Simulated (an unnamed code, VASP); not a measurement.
# Si2HCl (H-SiSi-Cl chair, 1 layer) in two plane-wave programs, part 2 of 2

Wanted: the spread between two codes on one cell, functional and k mesh. Of the first pair: The structure shown is the start of the unnamed-code relaxation below; VASP solves that cell, so the two are compared at the walk's first step.

VASP 6.6.1 and the unnamed code.

So far: Starting point; the unnamed code: relaxation, PBE.

### 3. VASP: single point, PBE, start cell, pair 1

Level of this step: PBE; plane waves and PAW (Cl, Si, H) (VASP).

The same cell, functional, mesh and smearing now go to VASP, with its own data sets.

Lines of VASP's logs that name or quote its potential files are left out.

INCAR reads:

```
SYSTEM = Si2HCl
PREC = Accurate
ENCUT = 400
EDIFF = 1E-06
NELM = 120
ISMEAR = -1
SIGMA = 0.05
LREAL = .FALSE.
ALGO = Normal
GGA = PE
NBANDS = 14
LORBIT = 11
LWAVE = .FALSE.
LCHARG = .FALSE.
ISIF = 2
LDIPOL = .TRUE.
IDIPOL = 3
DIPOL = 0.5 0.5 0.51
LVHAR = .TRUE.
LASPH = .TRUE.
GGA_COMPAT = .FALSE.
EFERMI = MIDGAP
NELMDL = -8
```

POSCAR reads:

```
Si2HCl
1.0
    3.6630000000      0.0000000000      0.0000000000
   -1.8315000000      3.1722510000      0.0000000000
    0.0000000000      0.0000000000     20.2900000000
Cl Si H
1 2 1
Direct
    0.6666666667      0.3333333333      0.3942828980
    0.6666666667      0.3333333333      0.4992607196
    0.3333333334      0.6666666666      0.5357318876
    0.3333333334      0.6666666666      0.6057171020
```

KPOINTS reads:

```
Automatic mesh
0
Gamma
12 12 1
0 0 0
```

PAW data sets: Cl, Si and H (PBE family, release 64).

Run with:

```sh
mpirun -np 1 vasp_std
```

Numbers of over 12 decimals in the logs are rounded to 6 here.

The program printed:

```text
[banner, memory and clock lines left out]
running    1 mpi-ranks, on    1 nodes
 distrk:  each k-point on    1 cores,    1 groups
 distr:  one band on    1 cores,    1 groups

 POSCAR found type information on POSCAR ClSiH
 POSCAR found :  3 types and       4 ions
 LDA part: xc-table for (Slater+PW92), standard interpolation
 POSCAR, INCAR and KPOINTS ok, starting setup
 FFT: planning ... GRIDC
 FFT: planning ... GRID_SOFT
 FFT: planning ... GRID
 WAVECAR not read
 entering main loop
       N       E                     dE             d eps       ncg     rms          rms(c)
DAV:   1     0.913231775048E+02    0.91323E+02   -0.43025E+03   532   0.649E+02
DAV:   2    -0.527670764912E+01   -0.96600E+02   -0.89484E+02   886   0.139E+02
DAV:   3    -0.173567045547E+02   -0.12080E+02   -0.11857E+02   676   0.554E+01
DAV:   4    -0.176377048947E+02   -0.28100E+00   -0.28050E+00   748   0.109E+01
DAV:   5    -0.176455138113E+02   -0.78089E-02   -0.78080E-02   702   0.190E+00
DAV:   6    -0.176458934930E+02   -0.37968E-03   -0.37968E-03   848   0.419E-01
DAV:   7    -0.176459012965E+02   -0.78035E-05   -0.78035E-05   754   0.429E-02
DAV:   8    -0.176459013748E+02   -0.78263E-07   -0.78270E-07   666   0.447E-03    0.884E+00
DAV:   9    -0.171548559719E+02    0.49105E+00   -0.26435E-01   670   0.339E+00    0.536E+00
DAV:  10    -0.169382313815E+02    0.21662E+00   -0.58037E-01   742   0.456E+00    0.776E-01
DAV:  11    -0.169310126489E+02    0.72187E-02   -0.49970E-02   748   0.174E+00    0.523E-01
DAV:  12    -0.169306726734E+02    0.33998E-03   -0.61329E-03   736   0.466E-01    0.286E-01
DAV:  13    -0.169295858163E+02    0.10869E-02   -0.14339E-03   730   0.280E-01    0.876E-02
DAV:  14    -0.169290863242E+02    0.49949E-03   -0.42901E-04   736   0.134E-01    0.616E-02
[...]
DAV:  20    -0.169302831269E+02   -0.45243E-04   -0.20861E-06   608   0.910E-03    0.257E-03
DAV:  21    -0.169302974243E+02   -0.14297E-04   -0.21052E-06   568   0.695E-03    0.175E-03
DAV:  22    -0.169303165909E+02   -0.19167E-04   -0.55420E-07   526   0.349E-03    0.817E-04
DAV:  23    -0.169303331532E+02   -0.16562E-04   -0.73487E-07   536   0.339E-03    0.642E-04
DAV:  24    -0.169303408914E+02   -0.77381E-05   -0.21406E-07   548   0.211E-03    0.347E-04
DAV:  25    -0.169303429993E+02   -0.21080E-05   -0.47091E-08   548   0.102E-03    0.342E-04
DAV:  26    -0.169303441010E+02   -0.11016E-05   -0.27609E-08   524   0.805E-04    0.346E-04
DAV:  27    -0.169303444021E+02   -0.30114E-06   -0.76202E-09   536   0.454E-04
   1 F= -.16930344E+02 E0= -.16930344E+02  d E =-.154700E-08
```

OUTCAR, selected parts (step 3):

```text
ion  position               nearest neighbor table
   1  0.667  0.333  0.394-   2 2.13
   2  0.667  0.333  0.499-   1 2.13   3 2.24   3 2.24   3 2.24
   3  0.333  0.667  0.536-   4 1.42   2 2.24   2 2.24   2 2.24
   4  0.333  0.667  0.606-   3 1.42

  LATTYP: Found a hexagonal cell.
 ALAT       =     3.6630000000
 C/A-ratio  =     5.5391755392

 Subroutine GETGRP returns: Found  6 space group operations
 (whereof  6 operations were pure point group operations)

The static configuration has the point symmetry C_3v.

 Found     19 irreducible k-points:

   k-points           NKPTS =     19   k-points in BZ     NKDIM =     19   number of bands    NBANDS=     14

   dimension x,y,z NGX =    24 NGY =   24 NGZ =  140
   dimension x,y,z NGXF=    48 NGYF=   48 NGZF=  280

   ENCUT  =  400.0 eV  29.40 Ry    5.42 a.u.   5.97  5.97 33.09*2*pi/ulx,y,z

   NELECT =      16.0000    total number of electrons

 k-points in reciprocal lattice and weights: Automatic mesh
   0.00000000  0.00000000  0.00000000       0.007
   0.08333333  0.00000000  0.00000000       0.042
   0.16666667 -0.00000000  0.00000000       0.042
   0.25000000 -0.00000000  0.00000000       0.042
   0.33333333 -0.00000000  0.00000000       0.042
   0.41666667 -0.00000000  0.00000000       0.042
   0.50000000 -0.00000000  0.00000000       0.021
   0.08333333  0.08333333  0.00000000       0.042
   0.16666667  0.08333333  0.00000000       0.083
[...]
0.33333333  0.25000000  0.00000000       0.083
   0.33333333  0.33333333  0.00000000       0.014

 dipolmoment           0.000000      0.000000     -0.100606 electrons x Angstroem

 average (electrostatic) potential at core
       1 -97.8909       2 -91.7426       3 -91.0918       4 -39.6855

 E-fermi :  -1.7144

 k-point     1 :       0.0000    0.0000    0.0000
  band No.  band energies     occupation
    ...
      4      -6.3189      2.00000
      5      -4.5161      2.00000
      6      -4.5161      2.00000
      7      -2.5900      2.00000
      8      -2.5900      2.00000
      9      -0.7408      0.00000
     10       1.1905      0.00000
     11       1.2134      0.00000
     12       1.2134      0.00000
     13       2.3008      0.00000
    ...

 k-point     2 :       0.0833    0.0000    0.0000
  band No.  band energies     occupation
    ...
      4      -6.3173      2.00000
      5      -4.7526      2.00000
      6      -4.5700      2.00000
      7      -3.1486      2.00000
      8      -2.7466      2.00000
      9      -0.4753      0.00000
     10       1.0348      0.00000
     11       1.4703      0.00000
     12       1.5537      0.00000
     13       2.4927      0.00000
    ...

 k-point     3 :       0.1667   -0.0000    0.0000
  band No.  band energies     occupation
    ...
      4      -6.3308      2.00000
      5      -5.4232      2.00000
      6      -4.7176      2.00000
      7      -4.0370      2.00000
      8      -3.0787      2.00000
      9      -0.2770      0.00000
     10       0.8073      0.00000
     11       1.8443      0.00000
     12       2.4079      0.00000
     13       2.9000      0.00000
    ...

  Total        5.1738409      5.1738407      0.8975305      0.0000000      0.0000000      0.0000000
  in kB       35.1590510     35.1590498      6.0992061      0.0000000      0.0000000      0.0000000
  external PRESSURE =      25.4724356 kB  Pullay stress =       0.0000000 kB

  energy-cutoff  :      400.00
  volume of cell :      235.77
      direct lattice vectors                 reciprocal lattice vectors
     3.663000000  0.000000000  0.000000000     0.273000273  0.157616784  0.000000000
    -1.831500000  3.172251000  0.000000000     0.000000000  0.315233568  0.000000000
     0.000000000  0.000000000 20.290000000     0.000000000  0.000000000  0.049285362

 POSITION                                       TOTAL-FORCE (eV/Angst)
 -----------------------------------------------------------------------------------
      1.83150      1.05742      8.00000         0.000000      0.000000      0.949341
      1.83150      1.05742     10.13000        -0.000000     -0.000000     -1.840247
      0.00000      2.11483     10.87000         0.000000      0.000000     -0.753292
      0.00000      2.11483     12.29000         0.000000      0.000000      1.644199
 -----------------------------------------------------------------------------------
    total drift:                               -0.000000      0.000000      0.000341

  FREE ENERGIE OF THE ION-ELECTRON SYSTEM (eV)
  ---------------------------------------------------
  free  energy   TOTEN  =       -16.9303444021 eV

  energy  without entropy=      -16.9303444006  energy(sigma->0) =      -16.93034440

 vacuum level on the upper side and lower side of the slab         1.852         3.419

 total charge
# of ion       s       p       d       tot
------------------------------------------
    1        1.606   3.499   0.000   5.106
    2        0.744   0.972   0.000   1.715
    3        0.757   1.089   0.000   1.847
    4        0.595   0.017   0.000   0.611
--------------------------------------------------
tot          3.702   5.577   0.000   9.279

[... 3 further parts left out ...]
```

### 4. Differences

Known differences besides the potentials themselves: the cutoff is 420 eV in the unnamed code and 400 eV in VASP. Total energies have different zeros and are not compared.

Forces (eV/Å; atoms numbered as in POSCAR):

```
atom       unnamed x, y, z          VASP x, y, z
 Cl1   0.000, 0.000, 0.916   0.000, 0.000, 0.949
 Si2  0.000, 0.000, -1.812  0.000, 0.000, -1.840
 Si3  0.000, 0.000, -0.753  0.000, 0.000, -0.753
  H4   0.000, 0.000, 1.649   0.000, 0.000, 1.644
```

The forces differ by 13 meV/Å r.m.s., which is 1.6 % of the r.m.s. force of 0.794 eV/Å (both taken over all components). Where the cell holds vacuum, a pressure given here is an average over it and none of the material.

### 5. The unnamed code: relaxation, PBE

This run makes the geometry at which the two programs are then compared.

The structure compared here is the end of the unnamed-code relaxation.

This is the run of step 2 again, met here at its other cell.

### 6. VASP: single point, PBE, cell relaxed in part, pair 2

The same cell, functional, mesh and smearing now go to VASP, with its own data sets.

Changes to INCAR since step 3:

```diff
@@ -2,3 +2,3 @@
 PREC = Accurate
-ENCUT = 400
+ENCUT = 500
 EDIFF = 1E-06
```

POSCAR reads:

```
Si2HCl
1.0
    3.9119569555      0.0000000000      0.0000000000
   -1.9559784777      3.3878541019      0.0000000000
    0.0000000000      0.0000000000     20.2900000000
Cl Si H
1 2 1
Direct
    0.6666666667      0.3333333333      0.3956673984
    0.6666666667      0.3333333333      0.4979565901
    0.3333333334      0.6666666666      0.5335859575
    0.3333333334      0.6666666666      0.6077826611
```

KPOINTS is that of step 3.

Run with:

```sh
mpirun -np 1 vasp_std
```

The program printed:

```text
[... set-up lines as in an earlier step ...]
 entering main loop
       N       E                     dE             d eps       ncg     rms          rms(c)
DAV:   1     0.102070432502E+03    0.10207E+03   -0.48347E+03   532   0.770E+02
DAV:   2    -0.325870534066E+01   -0.10533E+03   -0.98212E+02   924   0.144E+02
DAV:   3    -0.175213003122E+02   -0.14263E+02   -0.14061E+02   718   0.609E+01
DAV:   4    -0.178834811882E+02   -0.36218E+00   -0.36186E+00   694   0.125E+01
[...]
DAV:  24    -0.173483799261E+02   -0.70662E-05   -0.20403E-07   542   0.233E-03    0.983E-04
DAV:  25    -0.173483836070E+02   -0.36809E-05   -0.10169E-07   548   0.146E-03    0.392E-04
DAV:  26    -0.173483844012E+02   -0.79415E-06   -0.21413E-08   536   0.637E-04
   1 F= -.17348384E+02 E0= -.17348384E+02  d E =-.790656E-09
```

From OUTCAR (step 6):

```text
  Total       -0.0066347     -0.0066347     -0.1339935     -0.0000000      0.0000000     -0.0000000
  in kB       -0.0395302     -0.0395302     -0.7983503     -0.0000000      0.0000000     -0.0000000
  external PRESSURE =      -0.2924702 kB  Pullay stress =       0.0000000 kB

 POSITION                                       TOTAL-FORCE (eV/Angst)
 -----------------------------------------------------------------------------------
      1.95598      1.12928      8.02809        -0.000000     -0.000000      0.038228
      1.95598      1.12928     10.10354         0.000000      0.000000     -0.038161
      0.00000      2.25857     10.82646        -0.000000      0.000000      0.014371
      0.00000      2.25857     12.33191         0.000000      0.000000     -0.014438
 -----------------------------------------------------------------------------------
    total drift:                               -0.000000      0.000000      0.000346

  FREE ENERGIE OF THE ION-ELECTRON SYSTEM (eV)
  ---------------------------------------------------
  free  energy   TOTEN  =       -17.3483844012 eV

  energy  without entropy=      -17.3483844004  energy(sigma->0) =      -17.34838440

[... 1 part as in an earlier step ...]

[... 2 further parts left out ...]
[key lines of the parts left out:]
E-fermi :  -2.2224
```

### 7. Side by side

What differs besides the data sets and the points named for the pairs above, as far as they apply: the cutoff is 420 eV in the unnamed code and 500 eV in VASP; the unnamed code's pressure holds a Pulay correction, VASP's none. Total energies have different zeros and are not compared.

Compared:

```
              quantity  unnamed  VASP  difference
        pressure (GPa)    0.02  -0.03       +0.05
gap on the k mesh (eV)   1.828  1.831      -0.003
```

The largest component of a force difference here is 46 meV/Å. A gap on the mesh is an upper bound, since the band edges may lie between its points. Where the cell holds vacuum, a pressure given here is an average over it and none of the material.

### 8. Summary of results

```yaml
r_m_s_force_difference_single_point_pbe_start_cell_pair_1: 1.6 % of the r.m.s. force
r_m_s_force_difference_single_point_pbe_cell_relaxed_in_part_pair_2: 19 meV/Å
```

**Reading.** The r.m.s. force difference is 19 meV/Å (single point, PBE, cell relaxed in part, pair 2), beyond the 12 meV/Å picked in this series as the mark of a large difference. What causes the difference of the single point, PBE, cell relaxed in part, pair 2 pair stays open here. How closely two codes agree says nothing of how well the functional describes the real material.

[Lines on the potential files, build, host, timing and source positions are cut from VASP's logs without a mark.]

[Logs are printed without paths, hosts, clocks, repeated set-up lines and the standing remarks that a program may print on its own settings, such as how far it seeks lower states.]

[Hosts, paths, dates, database ids (printed as entryN), source tags and the programs' standing remarks are cut or masked in the printed files.]

[VASP runs that did not converge can be left out without a line of their own.]
